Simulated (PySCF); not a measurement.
Gas-phase reaction: 2 HCl + N2 + 4 BHCl2 → 2 BCl2 + 2 BCl3.NH3

Method: PySCF energies plus ideal-gas RRHO corrections (1 bar). † marks an energy on the PBE0/def2-TZVP geometry and frequencies; other levels use their own. MP2 freezes the core. 6-31G* has spherical d functions here. Open shells (unrestricted): BCl2 (multiplicity 2); the rest are closed-shell singlets. B3LYP is the form with VWN-RPA correlation. Adducts (BCl3.NH3) have no counterpoise correction, and HF, PBE, BLYP, B3LYP and PBE0 lack dispersion. BCl3.NH3: computed as isolated molecules; such fragments, hydroxides, amides, oligomers or adducts are transient or little studied in the gas. MP2 isn't extrapolated to the basis-set limit.

MP2/def2-SVP† gives ΔH°(298 K) = 23 kJ.

Task: What do PBE/def2-TZVP†, B3LYP/6-31G*, MP2/def2-TZVPP† give?

Result: PBE/def2-TZVP†: 3 kJ; B3LYP/6-31G*: 54 kJ; MP2/def2-TZVPP†: 16 kJ. For scale, ΔH°(298 K) is 23 kJ at this level, 28 kJ at ωB97M-V/def2-TZVP†, and runs from -144 to 119 kJ over the 20 levels computed.
